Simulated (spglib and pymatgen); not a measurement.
Total pair distribution g(r) of the ideal crystal, all pairs weighted alike, broadened by a Gaussian of σ = 0.08 Å:

```
r (Å) | g(r)
      1.2 |  0.00
      1.3 |  0.04
      1.4 | ####### 0.54
      1.5 | #################### 1.63
      1.6 | ############# 1.03
      1.7 | ### 0.23
      1.8 | ######### 0.76
      1.9 | ###################### 1.81
      2.0 | ####################### 1.84
      2.1 | ############## 1.16
      2.2 | #### 0.34
      2.3 | # 0.10
      2.4 | ###### 0.51
      2.5 | ############ 0.94
      2.6 | ############ 0.97
      2.7 | ###################### 1.79
      2.8 | ############################## 2.43
      2.9 | ##################### 1.68
      3.0 | ###### 0.48
      3.1 | ## 0.18
      3.2 | ##### 0.43
      3.3 | ######## 0.67
      3.4 | ######### 0.76
      3.5 | ####### 0.59
      3.6 | ###### 0.53
      3.7 | ############ 0.95
      3.8 | ################ 1.29
      3.9 | ################ 1.26
      4.0 | ############## 1.13
      4.1 | ############## 1.12
      4.2 | #################### 1.66
      4.3 | ################### 1.57
      4.4 | ############# 1.05
      4.5 | ########### 0.93
      4.6 | ############ 0.98
      4.7 | ############ 0.99
      4.8 | ############ 0.95
      4.9 | ########### 0.91
      5.0 | ########### 0.93
      5.1 | ########### 0.91
      5.2 | ########### 0.88
      5.3 | ############ 0.97
      5.4 | ############# 1.06
      5.5 | ########### 0.91
      5.6 | ########### 0.89
      5.7 | ########## 0.84
      5.8 | ######### 0.72
      5.9 | ########## 0.79
      6.0 | ############ 0.95
```

Task: Pick the candidate that matches the pair distribution.
(A) K2TaNbO6, P4/mmm (No. 123), a = b = 4.0515 Å, c = 8.0999 Å, α = β = γ = 90.00°
(B) TaBi(P2O7)2, P2₁/c (No. 14), a = 8.5902 Å, b = 8.4279 Å, c = 8.4416 Å, α = γ = 90.00°, β = 91.28°
(C) TaSn(PO4)3, R3c, hexagonal axes (No. 161), a = b = 8.7511 Å, c = 22.6202 Å, α = β = 90.00°, γ = 120.00°
(D) KTa2PO8, R3, hexagonal axes (No. 146), a = b = 13.3208 Å, c = 10.3884 Å, α = β = 90.00°, γ = 120.00°

Result: D, KTa2PO8, R3, hexagonal axes (No. 146), a = b = 13.3208 Å, c = 10.3884 Å, α = β = 90.00°, γ = 120.00°

Other candidates: K2TaNbO6, DFT-relaxed, Materials Project mp-1207110; TaSn(PO4)3, DFT-relaxed, Materials Project mp-2714000; TaBi(P2O7)2, DFT-relaxed, Materials Project mp-1218131.

Structure: Materials Project mp-773066, relaxed with DFT. (spglib and pymatgen; tolerance 0.01 Å.)
